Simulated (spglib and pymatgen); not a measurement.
Given:

```
CELL_PARAMETERS angstrom
      9.51463     0.00000     0.00000
     -4.75731     8.23991     0.00000
      0.00000     0.00000     3.84420
ATOMIC_POSITIONS crystal
  Er 0.33333 0.66667 0.74972
  Er 0.66667 0.33333 0.25028
  P  0.00000 0.00000 0.50000
  P  0.40618 0.28549 0.75537
  P  0.59382 0.71451 0.24463
  P  0.71451 0.12070 0.75537
  P  0.28549 0.87930 0.24463
  P  0.87930 0.59382 0.75537
  P  0.12070 0.40618 0.24463
  Rh 0.45128 0.06921 0.75034
  Rh 0.54872 0.93079 0.24966
  Rh 0.93079 0.38208 0.75034
  Rh 0.06921 0.61792 0.24966
  Rh 0.61792 0.54872 0.75034
  Rh 0.38208 0.45128 0.24966
  Rh 0.15221 0.26115 0.75029
  Rh 0.84779 0.73885 0.24971
  Rh 0.73885 0.89107 0.75029
  Rh 0.26115 0.10893 0.24971
  Rh 0.10893 0.84779 0.75029
  Rh 0.89107 0.15221 0.24971
```

**Question.** What is the symmetry of this crystal? Give space group, standard cell and sites.

**Answer.** Trigonal, point group -3, Pearson symbol hP21; the primitive cell holds 21 atoms. Sites, in one of the equivalent choices of origin:

Space group P-3 (No. 147); a = b = 9.515 Å, c = 3.844 Å, α = β = 90.00°, γ = 120.00°

| atom | site | symmetry | x | y | z |
|---|---|---|---|---|---|
| Er | 2d | 3.. | 0.6667 | 0.3333 | 0.2503 |
| P | 1b | -3.. | 0.0000 | 0.0000 | 0.5000 |
| P | 6g | 1 | 0.1207 | 0.4062 | 0.2446 |
| Rh | 6g | 1 | 0.0692 | 0.6179 | 0.2497 |
| Rh | 6g | 1 | 0.2611 | 0.1089 | 0.2497 |

Coordinates from mp-1225638 of the Materials Project (computed, not measured). Worked out with spglib and pymatgen to 0.01 Å.
